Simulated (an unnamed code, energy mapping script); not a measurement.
# RbGdSe2: energy mapping under PBE+U (6 eV), part 3 of 3

How strongly do the moments of RbGdSe2 couple under PBE+U (6 eV)? The plan is to run several orders and fit a Heisenberg model.

PBE with U = 6 eV on Gd f, ortho-atomic projectors; plane waves, U on orthogonalised atomic orbitals unless named otherwise, collinear spin, no spin–orbit coupling.

So far. Step 9 (Run 5 (parallel; cell C, 12 atoms)): The run ends ferromagnetic. For each magnetic atom its energy differs from the parallel run of the first cell by -0.03 meV, an error that one common reference would have brought in. Step 10 (Run 6 (uncompensated ++−; cell C, 12 atoms)): The run ends ferrimagnetic, 0.64 meV a magnetic atom below the parallel order of its cell.

## (11) Order 7: parallel, cell D of 16 atoms

A new cell needs its own zero of energy.

The input, input.yaml:

```yaml
crystal:
  lattice:
    - [4.2473, 0.0, 0.0]
    - [-2.12365, 1.226089899, 7.896333333]
    - [0.0, -14.713078788, 0.0]
  atoms:
    - { symbol: Rb, position: [0.5, 0.0, 0.75] }
    - { symbol: Rb, position: [0.0, 0.0, 0.5] }
    - { symbol: Rb, position: [0.5, 0.0, 0.25] }
    - { symbol: Rb, position: [0.0, 0.0, 0.0] }
    - { symbol: Gd, position: [0.25, 0.5, 0.875], spin: 7.0 }
    - { symbol: Gd, position: [0.75, 0.5, 0.625], spin: 7.0 }
    - { symbol: Gd, position: [0.25, 0.5, 0.375], spin: 7.0 }
    - { symbol: Gd, position: [0.75, 0.5, 0.125], spin: 7.0 }
    - { symbol: Se, position: [0.84971, 0.69942, 0.808285] }
    - { symbol: Se, position: [0.34971, 0.69942, 0.558285] }
    - { symbol: Se, position: [0.84971, 0.69942, 0.308285] }
    - { symbol: Se, position: [0.34971, 0.69942, 0.058285] }
    - { symbol: Se, position: [0.65029, 0.30058, 0.941715] }
    - { symbol: Se, position: [0.15029, 0.30058, 0.691715] }
    - { symbol: Se, position: [0.65029, 0.30058, 0.441715] }
    - { symbol: Se, position: [0.15029, 0.30058, 0.191715] }
magnetization:
  spin_polarized: true
kpoints:
  mp_grid: { grid: [6, 6, 2] }
hamiltonian:
  xc: pbe
  hubbard:
    sites:
      - { species: Gd, l: f, u_eff: 6.0 }
      - { site: 4, l: f, u_eff: 6.0, starting_ns: [{ spin: up, occupation_matrix: gd2_major }, { spin: down, occupation_matrix: gd2_minor }] }
      - { site: 5, l: f, u_eff: 6.0, starting_ns: [{ spin: up, occupation_matrix: gd2_major }, { spin: down, occupation_matrix: gd2_minor }] }
      - { site: 6, l: f, u_eff: 6.0, starting_ns: [{ spin: up, occupation_matrix: gd2_major }, { spin: down, occupation_matrix: gd2_minor }] }
      - { site: 7, l: f, u_eff: 6.0, starting_ns: [{ spin: up, occupation_matrix: gd2_major }, { spin: down, occupation_matrix: gd2_minor }] }
    projectors: ortho-atomic
    occupation_matrices:
      gd2_major:
        matrix:
          - [0.999, 0.0, 0.0, 0.0, 0.0, 0.0, 0.0]
          - [0.0, 0.999, 0.0, 0.0, 0.0, 0.0, 0.0]
          - [0.0, 0.0, 0.999, 0.0, 0.0, 0.0, 0.0]
          - [0.0, 0.0, 0.0, 0.999, 0.0, 0.0, 0.0]
          - [0.0, 0.0, 0.0, 0.0, 0.999, 0.0, 0.0]
          - [0.0, 0.0, 0.0, 0.0, 0.0, 0.999, 0.0]
          - [0.0, 0.0, 0.0, 0.0, 0.0, 0.0, 0.999]
      gd2_minor:
        matrix:
          - [0.005, 0.0, 0.0, 0.0, 0.0, 0.0, 0.005]
          - [0.0, 0.004, 0.0, 0.0, -0.002, 0.0, 0.0]
          - [0.0, 0.0, 0.004, -0.002, 0.0, 0.0, 0.0]
          - [0.0, 0.0, -0.002, 0.008, 0.0, 0.0, 0.0]
          - [0.0, -0.002, 0.0, 0.0, 0.008, 0.0, 0.0]
          - [0.0, 0.0, 0.0, 0.0, 0.0, 0.003, 0.0]
          - [0.005, 0.0, 0.0, 0.0, 0.0, 0.0, 0.007]
scf:
  occupations: { method: fermi_dirac, width: 0.05 }
output:
  eigenvalues: true
```

On the command line:

```
> dft run input.yaml --threads 4 --pin off --max-ram 8192MiB --backend cpu --events-out ev --progress --plain --runs-dir out
```

Numbers of over 12 decimals in the logs are rounded to 6 here.

Log:

```text
[...]
Crystal: 16 atoms, lattice volume = 493.449 Å³
Basis set: ecut = 420 eV, 9629 PW (Γ)
Bands: 159, of which v1, the nominal top of the filled ones, is band 118 counted from 1 (117 counted from 0)
Symmetry: 16 space group operations
[...]
k-points: 26 of 72
[...]
Starting moments: Σ|m| = 28 μB on 4 of 16 sites
[...]
k-point 1 ↑: bands = [... 114 lower, 5.4274, 5.4274, 5.6162, 5.6162, 5.6627, 5.6627, 5.7894, 5.7894, ... 37 higher]
  k-point 2 ↑: bands = [... 114 lower, 5.2256, 5.5684, 5.5686, 5.6177, 5.7131, 5.7575, 5.7591, 5.7797, ... 37 higher]
  k-point 25 ↓: bands = [... 114 lower, 11.0128, 11.0131, 11.0132, 11.0135, 11.0167, 11.0212, 11.0646, 11.0709, ... 37 higher]
Occupation matrices written to <dir>
[key lines of the parts left out:]
SCF converged after 12 iterations
Magnetization: 28.0000 μB (132.0000 up, 104.0000 down)
Free energy (F): -94177.859232 eV
Fermi energy:    8.152208 eV
```

The job ended after 1.9 min (4 threads of Arm Neoverse V1, shared host; peak memory 4.2 GiB; 7.4 min of CPU time).

The run ends ferromagnetic. For each magnetic atom its energy differs from the parallel run of the first cell by 0.00 meV, an error that one common reference would have brought in.

## (12) Compensated ++−− start in cell D (16 atoms)

This order reverses 2 of the 6 neighbours at 4.25 Å, 4 of the 6 neighbours at 7.36 Å and 1 of the 6 neighbours at 8.27 Å, counted for an average magnetic atom.

input.yaml: that of step 11 with these lines changed.

```diff
@@ -12,4 +12,4 @@
     - { symbol: Gd, position: [0.75, 0.5, 0.625], spin: 7.0 }
-    - { symbol: Gd, position: [0.25, 0.5, 0.375], spin: 7.0 }
-    - { symbol: Gd, position: [0.75, 0.5, 0.125], spin: 7.0 }
+    - { symbol: Gd, position: [0.25, 0.5, 0.375], spin: -7.0 }
+    - { symbol: Gd, position: [0.75, 0.5, 0.125], spin: -7.0 }
     - { symbol: Se, position: [0.84971, 0.69942, 0.808285] }
@@ -33,4 +33,4 @@
       - { site: 5, l: f, u_eff: 6.0, starting_ns: [{ spin: up, occupation_matrix: gd2_major }, { spin: down, occupation_matrix: gd2_minor }] }
-      - { site: 6, l: f, u_eff: 6.0, starting_ns: [{ spin: up, occupation_matrix: gd2_major }, { spin: down, occupation_matrix: gd2_minor }] }
-      - { site: 7, l: f, u_eff: 6.0, starting_ns: [{ spin: up, occupation_matrix: gd2_major }, { spin: down, occupation_matrix: gd2_minor }] }
+      - { site: 6, l: f, u_eff: 6.0, starting_ns: [{ spin: up, occupation_matrix: gd2_minor }, { spin: down, occupation_matrix: gd2_major }] }
+      - { site: 7, l: f, u_eff: 6.0, starting_ns: [{ spin: up, occupation_matrix: gd2_minor }, { spin: down, occupation_matrix: gd2_major }] }
     projectors: ortho-atomic
```

Log:

```text
[...]
Crystal: 16 atoms, lattice volume = 493.449 Å³
Basis set: ecut = 420 eV, 9629 PW (Γ)
Bands: 159, of which v1, the nominal top of the filled ones, is band 118 counted from 1 (117 counted from 0)
Symmetry: 4 space group operations
[...]
k-points: 26 of 72
[...]
Starting moments: Σ|m| = 28 μB on 4 of 16 sites
[...]
k-point 0 ↑: bands = [... 114 lower, 6.8507, 6.9846, 7.2595, 7.2631, 9.4027, 9.7116, 10.0107, 10.1679, ... 37 higher]
  k-point 1 ↑: bands = [... 114 lower, 6.9378, 7.0203, 7.0285, 7.1198, 9.4058, 9.6765, 10.0685, 10.2915, ... 37 higher]
  k-point 2 ↑: bands = [... 114 lower, 6.7803, 6.9235, 7.2308, 7.2346, 9.3154, 9.6528, 9.9344, 10.1930, ... 37 higher]
  k-point 25 ↓: bands = [... 114 lower, 6.3109, 6.3689, 6.4165, 6.4701, 9.4610, 9.5951, 9.8378, 10.0051, ... 37 higher]
Occupation matrices written to <dir>
[key lines of the parts left out:]
SCF converged after 14 iterations
Magnetization: 0.0000 μB (118.0000 up, 118.0000 down)
Free energy (F): -94177.861436 eV
Fermi energy:    8.183481 eV
```

Elapsed: 64 s, on 4 threads; peak memory 3.9 GiB; 4.2 min of CPU time.

The run ends antiferromagnetic, 0.55 meV a magnetic atom below the parallel order of its cell.

## (13) From energies to couplings

Each energy difference is a sum of couplings weighted by the pairs that the order reverses. A few near shells are fitted to the differences by least squares. Energies are those extrapolated to zero occupation width, not the free energies F.

The orders side by side; each is measured from the parallel order in the same cell and on the same mesh:

| order | atoms | energy (meV a magnetic atom) | moments (μB) | moments kept as typed | opposed neighbours at 4.25, 7.36, 8.27 Å |
| --- | --- | --- | --- | --- | --- |
| parallel in cell A | 8 | 0.00 | 7.01 | yes | 0, 0, 0 |
| compensated +− in cell A | 8 | -0.85 | 7.02 | yes | 4, 4, 2 |
| parallel in cell B | 12 | 0.00 | 7.01 | yes | 0, 0, 0 |
| uncompensated ++− in cell B | 12 | -0.88 | 7.01 | yes | 4, 0, 2.67 |
| parallel in cell C | 12 | 0.00 | 7.01 | yes | 0, 0, 0 |
| uncompensated ++− in cell C | 12 | -0.64 | 7.01 | yes | 2.67, 4, 1.33 |
| parallel in cell D | 16 | 0.00 | 7.01 | yes | 0, 0, 0 |
| compensated ++−− in cell D | 16 | -0.55 | 7.01 | yes | 2, 4, 1 |

Fitted to E = −Σ J e·e over ordered pairs of unit vectors (J > 0 favours parallel moments):

| pair | distance (Å) | neighbours | J (meV) |
| --- | --- | --- | --- |
| Gd–Gd | 4.25 | 6 | 0.0237 |
| Gd–Gd | 7.36 | 6 | -0.0302 |
| Gd–Gd | 8.27 | 6 | -0.200 |

These orders cannot tell some unfitted shells from fitted ones: the value at 4.25 Å holds J(4.25) − 11 J(8.49) + 4 J(9.30), the value at 7.36 Å holds J(7.36) + 2 J(8.49) and the value at 8.27 Å holds J(8.27) + 18 J(8.49) − 5 J(9.30); other unfitted shells add to the values wholly or in part. No temperature is drawn.

The script's first fit left out a shell that the energies need; these couplings were computed anew from the same energies.

Limits of this fit: the pairs at 8.49 and 9.30 Å are left out of the fit, though near enough to matter.

## (14) Summary of results

* lowest order tried: uncompensated ++− in cell B
* largest fitted value (a combination of shells), Gd–Gd at 8.27 Å: -0.200 meV

Of the orders tried, RbGdSe2 prefers the order “uncompensated ++− in cell B” under PBE+U (6 eV), with 4 of 6 neighbours at 4.25 Å, 0 of 6 neighbours at 7.36 Å and 2.67 of 6 neighbours at 8.27 Å opposed. The margin is only 0.88 meV a magnetic atom, within reach of the numerical errors of such runs. The next opposed order lies only 0.02 meV higher, so the two are not resolved. The largest fitted value is -0.20 meV, at 8.27 Å. It is a combination of shells that these orders cannot split, so neither its size nor its sign can be laid on that pair alone. The orders also reverse pairs at 8.49 and 9.30 Å, which are not fitted, so the fitted values hold their part too. The 4 differences hold only 3 independent equations for a pair model, so the fit of 3 couplings has none to spare and its small miss tests the pair form alone. Moments change by under 0.1 % against the parallel run of the same cell, so their size stays put. The pairs at 8.49 and 9.30 Å are nearer than the strongest fitted shell or at most 15 % farther, and these orders do not fix their coupling, so no ordering temperature is given. With a near shell that the orders cannot separate, no temperature is given.

[Logs and program files are shortened in this print: banners, set-up blocks, solver, clock and traceback lines can be left out without a mark of their own.]

[Logs are printed without paths, hosts, clocks, repeated set-up lines and the standing remarks that a program may print on its own settings, such as how far it seeks lower states.]

[Hosts, paths, dates, database ids (printed as entryN), source tags and the programs' standing remarks are cut or masked in the printed files.]

[Where a cell is said to come from a database of computed structures, the database is the Materials Project.]
